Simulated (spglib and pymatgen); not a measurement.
## SrLi2SiO4 structure problem

```cif
data_Li6O12Si3Sr3
_chemical_formula_sum 'Li6 Sr3 Si3 O12'
_space_group_name_H-M_alt 'P3121'
_space_group_IT_number 152
_space_group_name_Hall 'P 31 2"'
_cell_length_a 5.08121
_cell_length_b 5.08121
_cell_length_c 12.58122
_cell_angle_alpha 90.000
_cell_angle_beta 90.000
_cell_angle_gamma 120.000
loop_
_atom_site_label
_atom_site_type_symbol
_atom_site_symmetry_multiplicity
_atom_site_Wyckoff_symbol
_atom_site_fract_x
_atom_site_fract_y
_atom_site_fract_z
_atom_site_occupancy
Li1 Li 6 c 0.40797 0.07206 0.07872 1
Sr1 Sr 3 b 0.58067 0.58067 0.50000 1
Si1 Si 3 a 0.72269 0.72269 0.00000 1
O1 O 6 c 0.48519 0.03580 0.43971 1
O2 O 6 c 0.76097 0.06662 0.00398 1
```

Question: List the strongest reflections for Cu Kα radiation (λ = 1.54184 Å).

Answer: Simulated powder pattern, Cu Kα, λ = 1.54184 Å (kinematic, ideal powder, no thermal factors, no anomalous dispersion; the 30 strongest lines at most, above 1 %, up to 2θ = 90°):

```json
[
 {"2θ (°)": "20.18", "d (Å)": "4.400", "I/Imax (%)": "7.0", "hkl": "(1 0 -1 0)"},
 {"2θ (°)": "21.19", "d (Å)": "4.194", "I/Imax (%)": "6.0", "hkl": "(0003)"},
 {"2θ (°)": "21.39", "d (Å)": "4.154", "I/Imax (%)": "32", "hkl": "(0 1 -1 1)+(1 0 -1 1)"},
 {"2θ (°)": "24.69", "d (Å)": "3.606", "I/Imax (%)": "100", "hkl": "(0 1 -1 2)+(1 0 -1 2)"},
 {"2θ (°)": "29.42", "d (Å)": "3.036", "I/Imax (%)": "21", "hkl": "(1 0 -1 3)+(0 1 -1 3)"},
 {"2θ (°)": "35.07", "d (Å)": "2.559", "I/Imax (%)": "31", "hkl": "(1 0 -1 4)+(0 1 -1 4)"},
 {"2θ (°)": "35.33", "d (Å)": "2.541", "I/Imax (%)": "41", "hkl": "(1 1 -2 0)"},
 {"2θ (°)": "38.20", "d (Å)": "2.356", "I/Imax (%)": "15", "hkl": "(1 1 -2 2)"},
 {"2θ (°)": "41.02", "d (Å)": "2.200", "I/Imax (%)": "13", "hkl": "(2 0 -2 0)"},
 {"2θ (°)": "41.33", "d (Å)": "2.184", "I/Imax (%)": "28", "hkl": "(0 1 -1 5)+(1 0 -1 5)"},
 {"2θ (°)": "41.56", "d (Å)": "2.173", "I/Imax (%)": "15", "hkl": "(1 1 -2 3)"},
 {"2θ (°)": "43.14", "d (Å)": "2.097", "I/Imax (%)": "9.9", "hkl": "(0006)"},
 {"2θ (°)": "43.58", "d (Å)": "2.077", "I/Imax (%)": "16", "hkl": "(2 0 -2 2)+(0 2 -2 2)"},
 {"2θ (°)": "46.62", "d (Å)": "1.948", "I/Imax (%)": "29", "hkl": "(0 2 -2 3)+(2 0 -2 3)"},
 {"2θ (°)": "50.63", "d (Å)": "1.803", "I/Imax (%)": "9.3", "hkl": "(0 2 -2 4)+(2 0 -2 4)"},
 {"2θ (°)": "51.09", "d (Å)": "1.788", "I/Imax (%)": "7.7", "hkl": "(1 1 -2 5)"},
 {"2θ (°)": "55.20", "d (Å)": "1.664", "I/Imax (%)": "5.4", "hkl": "(1 0 -1 7)+(0 1 -1 7)"},
 {"2θ (°)": "55.23", "d (Å)": "1.663", "I/Imax (%)": "6.1", "hkl": "(2 1 -3 0)"},
 {"2θ (°)": "55.75", "d (Å)": "1.649", "I/Imax (%)": "7.0", "hkl": "(1 2 -3 1)+(2 1 -3 1)"},
 {"2θ (°)": "56.94", "d (Å)": "1.617", "I/Imax (%)": "8.6", "hkl": "(1 1 -2 6)"},
 {"2θ (°)": "57.30", "d (Å)": "1.608", "I/Imax (%)": "12", "hkl": "(2 1 -3 2)+(1 2 -3 2)"},
 {"2θ (°)": "59.82", "d (Å)": "1.546", "I/Imax (%)": "7.5", "hkl": "(2 1 -3 3)+(1 2 -3 3)"},
 {"2θ (°)": "62.74", "d (Å)": "1.481", "I/Imax (%)": "12", "hkl": "(0 1 -1 8)+(1 0 -1 8)"},
 {"2θ (°)": "63.25", "d (Å)": "1.470", "I/Imax (%)": "10", "hkl": "(2 1 -3 4)+(1 2 -3 4)"},
 {"2θ (°)": "63.89", "d (Å)": "1.457", "I/Imax (%)": "7.7", "hkl": "(3 0 -3 1)+(0 3 -3 1)"},
 {"2θ (°)": "67.51", "d (Å)": "1.388", "I/Imax (%)": "11", "hkl": "(2 1 -3 5)+(1 2 -3 5)"},
 {"2θ (°)": "74.94", "d (Å)": "1.267", "I/Imax (%)": "6.5", "hkl": "(0 3 -3 5)+(3 0 -3 5)"},
 {"2θ (°)": "78.35", "d (Å)": "1.220", "I/Imax (%)": "5.7", "hkl": "(3 1 -4 0)"},
 {"2θ (°)": "82.27", "d (Å)": "1.172", "I/Imax (%)": "12", "hkl": "(1 3 -4 3)+(3 1 -4 3)"},
 {"2θ (°)": "84.85", "d (Å)": "1.143", "I/Imax (%)": "6.3", "hkl": "(2 1 -3 8)+(1 2 -3 8)"}
]
```

Coordinates from mp-1191141 of the Materials Project (computed, not measured). By spglib and pymatgen, symprec 0.01 Å.
